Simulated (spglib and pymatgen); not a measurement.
This cell was written in a non-standard basis with a shifted origin.

```yaml
crystal:
  lattice:
    - [0.00000, 0.00000, 4.01776]
    - [4.01776, 0.00000, 4.01776]
    - [0.00000, 4.01776, 4.01776]
  atoms:
    - { symbol: N, position: [0.26128, 0.05125, 0.05424] }
    - { symbol: N, position: [0.26128, 0.55125, 0.05424] }
    - { symbol: N, position: [0.26128, 0.55125, 0.55424] }
    - { symbol: Tc, position: [0.76128, 0.05125, 0.55424] }
    - { symbol: Tc, position: [0.76128, 0.05125, 0.05424] }
    - { symbol: Tc, position: [0.76128, 0.55125, 0.55424] }
```

Q: What is the symmetry of this crystal? Give space group, standard cell and sites.

A: Cubic, point group m-3m, Pearson symbol cP6; the primitive cell holds 6 atoms. Sites, in one of the equivalent choices of origin:

Space group Pm-3m (No. 221); a = b = c = 4.0178 Å, α = β = γ = 90.00°

| atom | site | symmetry | x | y | z |
|---|---|---|---|---|---|
| Tc | 3c | 4/mm.m | 0.0000 | 0.5000 | 0.5000 |
| N | 3d | 4/mm.m | 0.0000 | 0.0000 | 0.5000 |

The structure is the DFT-relaxed one (GGA, GGA+U or r2SCAN) of Materials Project entry mp-1019319. Worked out with spglib and pymatgen to 0.01 Å.
